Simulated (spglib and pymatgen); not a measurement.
PrSiRu$_{2}$C: a form to analyse

The cell below is in an arbitrary setting: basis, origin, orientation and order of atoms are not standard.

```xyz
10
Lattice="0.0000 0.0000 7.2532 3.9538 0.0000 -7.2532 1.9769 5.5829 7.2532" Properties=species:S:1:pos:R:3 pbc="T T T"
C      2.8482     4.8239     5.1243
C      2.8482     4.8239     8.7509
Pr     4.8251     5.3804     3.3110
Pr     4.8251     4.2674    -0.3156
Ru     0.8713     1.0797     1.0676
Ru     2.8482     2.9851     4.6942
Ru     0.8713     1.0797     5.5544
Ru     2.8482     2.9851     1.9278
Si     2.8482     1.7949    -0.3156
Si     0.8713     2.2699     3.3110
```

Question: Determine the space group and list the independent atoms.

Answer: Orthorhombic, point group mmm, Pearson symbol oS20; the primitive cell holds 10 atoms. Sites, in one of the equivalent choices of origin:

Space group Cmcm (No. 63); a = 3.9538 Å, b = 11.1659 Å, c = 7.2532 Å, α = 90.00°, β = 90.00°, γ = 90.00°

```tsv
atom	site	symmetry	x	y	z
Pr	4c	m2m	0.0000	0.5498	0.2500
Si	4c	m2m	0.0000	0.2713	0.2500
Ru	8f	m..	0.0000	0.1647	0.5593
C	4a	2/m..	0.0000	0.0000	0.0000
```

Structure: Materials Project mp-1205551, relaxed with DFT. (spglib and pymatgen; tolerance 0.01 Å.)
